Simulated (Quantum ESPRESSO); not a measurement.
One base run on AlAs (F-43m, 2 atoms in the cell) and variants with one or two settings moved

```
CELL_PARAMETERS angstrom
      0.00000     2.83790     2.83790
      2.83790     0.00000     2.83790
      2.83790     2.83790     0.00000
ATOMIC_POSITIONS crystal
  Al 0.00000 0.00000 0.00000
  As 0.75000 0.75000 0.75000
```

Base run A: Quantum ESPRESSO with PBE, PSlibrary PAW (PBE) pseudopotentials, self-consistent single point.

Its settings: ecutwfc = 35 Ry; ecutrho = 210 Ry; occupations = smearing; smearing = fd; degauss = 0.000734986 Ry; potentials = {Al: Al.pbe-n-kjpaw_psl.1.0.0.UPF, As: As.pbe-n-kjpaw_psl.1.0.0.UPF}; K_POINTS = automatic 5 5 5 0 0 0; conv_thr = 1e-10 Ry; mixing_beta = 0.3.

The starting cell comes from a database of computed structures (which also holds hypothetical and non-ambient phases and stackings), without a prior relaxation at this level.

ΔF is the free energy per atom less that of run A. A dash stands where there is no value to compare (another energy zero or no entropy term, no result, no spin, no clean gap, or a mesh too coarse for one). Total energies depend on the potentials, the functional and any Hubbard or dispersion term, so they are compared only between runs that share all of them.

```json
[
 {"run": "A", "change": "base", "ΔF (meV/atom)": "0.00", "pressure (GPa)": "2.21", "k-points": "10", "valence electrons": "8"},
 {"run": "B", "change": "2 x 2 x 2 supercell at the zone centre alone; K_POINTS: automatic 5 5 5 0 0 0 → automatic 1 1 1 0 0 0", "ΔF (meV/atom)": "974.7", "pressure (GPa)": "7.37", "k-points": "1", "valence electrons": "64"},
 {"run": "C", "change": "K_POINTS: automatic 5 5 5 0 0 0 → automatic 4 4 4 0 0 0", "ΔF (meV/atom)": "40.7", "pressure (GPa)": "2.43", "k-points": "8", "valence electrons": "8"},
 {"run": "D", "change": "nosym: default → true", "ΔF (meV/atom)": "0.00", "pressure (GPa)": "2.21", "k-points": "63", "valence electrons": "8"},
 {"run": "E", "change": "nbnd: default → 36", "ΔF (meV/atom)": "0.00", "pressure (GPa)": "2.21", "k-points": "10", "valence electrons": "8"},
 {"run": "F", "change": "ecutwfc: 35 Ry → 61 Ry; ecutrho: 210 Ry → 366 Ry", "ΔF (meV/atom)": "-1.30", "pressure (GPa)": "2.22", "k-points": "10", "valence electrons": "8"},
 {"run": "G", "change": "occupations: smearing → tetrahedra_lin; smearing: fd → default; degauss: 0.000734986 Ry → default", "ΔF (meV/atom)": "0.00", "pressure (GPa)": "2.21", "k-points": "10", "valence electrons": "8"},
 {"run": "H", "change": "input_dft: default → pw91 [PW91]", "ΔF (meV/atom)": "–", "pressure (GPa)": "1.97", "k-points": "10", "valence electrons": "8"},
 {"run": "I", "change": "mixing_beta: 0.3 → 0.5; mixing_mode: default → TF", "ΔF (meV/atom)": "0.00", "pressure (GPa)": "2.21", "k-points": "10", "valence electrons": "8"}
]
```

Run H against A: The pressure goes from 2.21 to 1.97 GPa and the gap on the mesh goes from 1.639 to 1.654 eV.

Run B against A: The free energy goes up by 975 meV/atom and the pressure goes from 2.21 to 7.37 GPa.

Run C against A: The free energy rises by 40.7 meV/atom, the pressure goes from 2.21 to 2.43 GPa and the gap on the mesh goes from 1.639 to 1.414 eV.
